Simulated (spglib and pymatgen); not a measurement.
## K3GeTe3 in C2/c

Space group C2/c (No. 15); a = 16.094 Å, b = 13.744 Å, c = 9.746 Å, α = γ = 90.00°, β = 95.60°

```
atom  site  symmetry       x       y       z
----  ----  --------  ------  ------  ------
K       8f         1  0.2361  0.0115  0.2258
K       8f         1  0.0889  0.2780  0.1334
K       4e         2  0.0000  0.5964  0.2500
K       4e         2  0.0000  0.0927  0.7500
Ge      8f         1  0.1785  0.7466  0.0399
Te      8f         1  0.3112  0.2576  0.1919
Te      8f         1  0.1081  0.4167  0.4604
Te      8f         1  0.0894  0.1103  0.4368
```

Decompose the zone-centre vibrations into irreducible representations and say which are IR or Raman active.

Point group 2/m, 28 atoms in the primitive cell, 84 modes. Γ = 20Ag + 22Bg + 20Au + 22Bu. Acoustic: Au + 2Bu. IR active: 19Au + 20Bu. Raman active: 20Ag + 22Bg. Silent: none. (Labels as in phonopy's character tables, standard setting.)

The structure is the DFT-relaxed one (GGA, GGA+U or r2SCAN) of Materials Project entry mp-27331. Analysis: spglib and pymatgen, 0.01 Å.
